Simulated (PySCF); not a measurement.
Gas-phase reaction: 3 Si2H6 + 2 C3H6 (propylene) + 3 C4H10 (n-butane) = 6 (CH3)3SiH

Energies from PySCF, thermal terms from the rigid-rotor harmonic-oscillator model, ideal gas at 1 bar. S°(298 K) at PBE0/def2-TZVP differs from the NASA 1993 table for C4H10 (n-butane) (-9 J/mol/K); whether the harmonic model or the table's entry is off was not settled. † marks an energy on the PBE0/def2-TZVP geometry and frequencies. CCSD(T) freezes the core. All species are closed-shell singlets. B3LYP is the form with VWN-RPA correlation. CCSD(T) isn't extrapolated to the basis-set limit. The harmonic model lacks anharmonicity and excited electronic states, which grow with temperature; levels with a mode under 35 cm⁻¹ are left out. Internal rotation in Si2H6, C3H6 (propylene), C4H10 (n-butane), (CH3)3SiH is treated as a harmonic vibration of one conformer, which makes the entropy rough.

ΔH° and ΔS° at 298 K: B3LYP/def2-TZVP† -709 kJ, -264 J/K; BLYP/def2-TZVP† -670 kJ, -264 J/K; CCSD(T)/def2-SVP† -588 kJ, -264 J/K.

Question: With the heat capacities included, give log10 K (1 bar) at 500, 600, 800, 1000, 1200 K from B3LYP/def2-TZVP†, BLYP/def2-TZVP†, CCSD(T)/def2-SVP†.

Answer: 
```tsv
T (K)	B3LYP/def2-TZVP†	BLYP/def2-TZVP†	CCSD(T)/def2-SVP†
500	60.7	56.6	48.1
600	48.6	45.3	38.1
800	33.8	31.2	25.9
1000	24.9	22.9	18.6
1200	19.1	17.4	13.8
```
